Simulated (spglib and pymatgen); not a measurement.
**MnSO4 in Cmcm**

```cif
data_Mn4O16S4
_chemical_formula_sum 'Mn4 S4 O16'
_space_group_name_H-M_alt 'Cmcm'
_space_group_IT_number 63
_space_group_name_Hall '-C 2c 2'
_cell_length_a 5.27906
_cell_length_b 8.05541
_cell_length_c 6.76495
_cell_angle_alpha 90.000
_cell_angle_beta 90.000
_cell_angle_gamma 90.000
loop_
_atom_site_label
_atom_site_type_symbol
_atom_site_symmetry_multiplicity
_atom_site_Wyckoff_symbol
_atom_site_fract_x
_atom_site_fract_y
_atom_site_fract_z
_atom_site_occupancy
Mn1 Mn 4 a 0.00000 0.00000 0.00000 1
S1 S 4 c 0.00000 0.64707 0.25000 1
O1 O 8 g 0.27009 0.03858 0.25000 1
O2 O 8 f 0.00000 0.74656 0.07020 1
```

### Question
Decompose the zone-centre vibrations into irreducible representations and say which are IR or Raman active.

### Answer
Point group mmm, 12 atoms in the primitive cell, 36 modes. Γ = 5Ag + 4B1g + 2B2g + 4B3g + 3Au + 6B1u + 7B2u + 5B3u. Acoustic: B1u + B2u + B3u. IR active: 5B1u + 6B2u + 4B3u. Raman active: 5Ag + 4B1g + 2B2g + 4B3g. Silent: 3Au. (Labels as in phonopy's character tables, standard setting.)

### Question
State what symmetry allows for the dielectric, piezoelectric and elastic tensors.

### Answer
| Property | Value |
|---|---|
| Point group | mmm |
| Centre of inversion | yes |
| Chiral (Sohncke) group | no |
| Spontaneous polarisation | forbidden |
| Dielectric tensor | 3 independent; non-zero ε11, ε22, ε33 |
| Piezoelectric tensor | all zero |
| Elastic tensor | 9 independent; non-zero C11, C12, C13, C22, C23, C33, C44, C55, C66 |

(Cartesian frame: a along x, b in the xy plane; Voigt indices.)

Coordinates from mp-22554 of the Materials Project (computed, not measured). Worked out with spglib and pymatgen to 0.01 Å.
